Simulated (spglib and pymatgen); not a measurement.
**KIO₃ structure problem**

```cif
data_I24K24O72
_chemical_formula_sum 'K24 I24 O72'
_space_group_name_H-M_alt 'R3 :H'
_space_group_IT_number 146
_space_group_name_Hall 'R 3'
_cell_length_a 12.54515
_cell_length_b 12.54515
_cell_length_c 15.49760
_cell_angle_alpha 90.000
_cell_angle_beta 90.000
_cell_angle_gamma 120.000
loop_
_atom_site_label
_atom_site_type_symbol
_atom_site_symmetry_multiplicity
_atom_site_Wyckoff_symbol
_atom_site_fract_x
_atom_site_fract_y
_atom_site_fract_z
_atom_site_occupancy
K1 K 9 b 0.14780 0.32500 0.31440 1
K2 K 9 b 0.34263 0.15757 0.14797 1
K3 K 3 a 0.00000 0.00000 0.48123 1
K4 K 3 a 0.00000 0.00000 0.98143 1
I1 I 3 a 0.00000 0.00000 0.22783 1
I2 I 3 a 0.00000 0.00000 0.72663 1
I3 I 9 b 0.49133 0.49127 0.73007 1
I4 I 9 b 0.51030 0.00120 0.22930 1
O1 O 9 b 0.24680 0.24700 0.02590 1
O2 O 9 b 0.33250 0.41310 0.19250 1
O3 O 9 b 0.39227 0.10513 0.32203 1
O4 O 9 b 0.06150 0.44250 0.15480 1
O5 O 9 b 0.18547 0.12643 0.34563 1
O6 O 9 b 0.60590 0.14940 0.17780 1
O7 O 9 b 0.52413 0.23017 0.00457 1
O8 O 9 b 0.03697 0.14193 0.17263 1
```

Task: Compute the powder pattern for Cu Kα radiation (λ = 1.54184 Å).

Result: Simulated powder pattern, Cu Kα, λ = 1.54184 Å (kinematic, ideal powder, no thermal factors, no anomalous dispersion; the 30 strongest lines at most, above 1 %, up to 2θ = 90°):

| 2θ (°) | I/Imax (%) | hkl |
|---|---|---|
| 19.96 | 97 | (2 0 -2 2) |
| 24.53 | 2.0 | (3 -2 -1 2)+(1 2 -3 2) |
| 28.29 | 100 | (0 2 -2 4) |
| 28.46 | 88 | (2 2 -4 0) |
| 31.87 | 2.9 | (4 -1 -3 2)+(3 1 -4 2) |
| 34.73 | 4.5 | (0006) |
| 35.01 | 5.7 | (0 4 -4 2) |
| 40.56 | 52 | (4 0 -4 4) |
| 45.49 | 17 | (4 -2 -2 6)+(2 2 -4 6) |
| 45.71 | 18 | (4 2 -6 2)+(6 -2 -4 2) |
| 49.99 | 19 | (2 0 -2 8) |
| 50.29 | 34 | (2 4 -6 4)+(6 -4 -2 4) |
| 50.40 | 17 | (6 0 -6 0) |
| 58.52 | 13 | (0 4 -4 8) |
| 58.89 | 14 | (4 4 -8 0) |
| 62.30 | 2.8 | (0 2 -2 10) |
| 62.66 | 7.0 | (6 0 -6 6)+(0 6 -6 6) |
| 62.83 | 7.0 | (8 -6 -2 2)+(2 6 -8 2) |
| 66.34 | 18 | (6 -2 -4 8)+(4 2 -6 8) |
| 66.60 | 16 | (6 2 -8 4)+(8 -2 -6 4) |
| 69.88 | 2.9 | (4 0 -4 10) |
| 70.22 | 4.5 | (4 4 -8 6)+(8 -4 -4 6) |
| 73.96 | 6.1 | (0 8 -8 4) |
| 77.11 | 4.0 | (6 -4 -2 10)+(2 4 -6 10) |
| 77.59 | 3.9 | (10 -4 -6 2)+(6 4 -10 2) |
| 80.42 | 11 | (4 -2 -2 12)+(2 2 -4 12) |
| 80.82 | 9.1 | (2 6 -8 8)+(8 -6 -2 8) |
| 81.06 | 8.7 | (10 -6 -4 4)+(4 6 -10 4) |
| 81.13 | 8.0 | (2 8 -10 0)+(8 2 -10 0) |
| 87.78 | 3.2 | (8 0 -8 8) |

Coordinates from mp-1200675 of the Materials Project (computed, not measured). Analysis: spglib and pymatgen, 0.01 Å.
